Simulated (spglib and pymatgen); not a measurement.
**FeF3 structure problem**

A powder of FeF3 is cubic.

Simulated powder pattern, Cu Kα, λ = 1.54184 Å (kinematic, ideal powder, no thermal factors, no anomalous dispersion; the 18 strongest lines at most, above 1 %, up to 2θ = 90°):

```csv
2θ (°),I/Imax (%)
14.83,100
28.62,28
29.92,28
34.68,1.6
42.82,6.5
45.56,11
49.86,16
52.32,11
58.50,5.5
59.25,11
62.17,3.2
64.30,10
69.83,6.3
73.19,2.2
78.44,2.7
81.03,3.9
83.60,3.7
85.52,2.4
```

Q: Assign Miller indices and find the cell.

A: With 1/d² = (h² + k² + l²)/a², the values of sin²θ stand in the ratios 3 : 11 : 12 : 16 : 24 : 27 : 32 : 35 : 43 : 44 : 48 : 51 : 59 : 64 : 72 : 76 : 80 : 83. Centring F, a = b = c = 10.3453 Å, α = β = γ = 90.00°. Lines: 14.83° (111), 28.62° (311), 29.92° (222), 34.68° (400), 42.82° (422), 45.56° (333)+(511), 49.86° (440), 52.32° (531), 58.50° (533), 59.25° (622), 62.17° (444), 64.30° (551)+(711), 69.83° (731)+(553), 73.19° (800), 78.44° (822)+(660), 81.03° (662), 83.60° (840), 85.52° (753)+(911). The structure behind the pattern has space group Fd-3m, origin choice 1 (No. 227); the lines alone need not fix it.

Coordinates from mp-559450 of the Materials Project (computed, not measured). Worked out with spglib and pymatgen to 0.01 Å.
